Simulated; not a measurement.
# Effort and miss along a sweep of kpoints.mp_grid.grid: BaS (Fm-3m, 2 atoms in the cell)

```
BaS
1.0
    0.00000     3.29051     3.29051
    3.29051     0.00000     3.29051
    3.29051     3.29051     0.00000
Ba S
1 1
Direct
  0.00000   0.00000   0.00000
  0.50000   0.50000   0.50000
```

Level of theory: HSE06, default PAW files made with PBE (plane waves).

Base settings: basis.ecutwfc = 30.9 Ry; kpoints.mp_grid.grid = 5 5 5; hamiltonian.xc = hse06; hamiltonian.pseudopotentials = {kind: paw} (the program's default PAW files); scf.occupations.method = fixed.

Misses are taken against the tightest run, 6 6 6, which need not be fully converged itself. The energy is the free energy per atom.

Core times come from one kind of shared machine and are given to one figure; runs under 30 s give none.

The starting cell comes from a database of computed structures (which also holds hypothetical and non-ambient phases and stackings), without a prior relaxation at this level. Its lattice was rescaled by a random factor within 2.5 % of one. The program's pressure includes its estimate of the finite-basis (Pulay) stress.

```tsv
kpoints.mp_grid.grid	energy less reference (meV/atom)	pressure less reference (GPa)	core time / reference (rough)
2 2 2	104.52	0.74	–
3 3 3	8.94	0.10	–
4 4 4	1.10	0.01	0.5
5 5 5	0.14	0.00	0.7
6 6 6	0.00	0.00	1
```

Coarsest setting among those run that, with all tighter ones, holds the energy within 5 meV/atom of the reference: 4 4 4, off by 1.1 meV/atom; its saving against the reference is no more than about a factor of 2 in time.

Keys are those of the program.
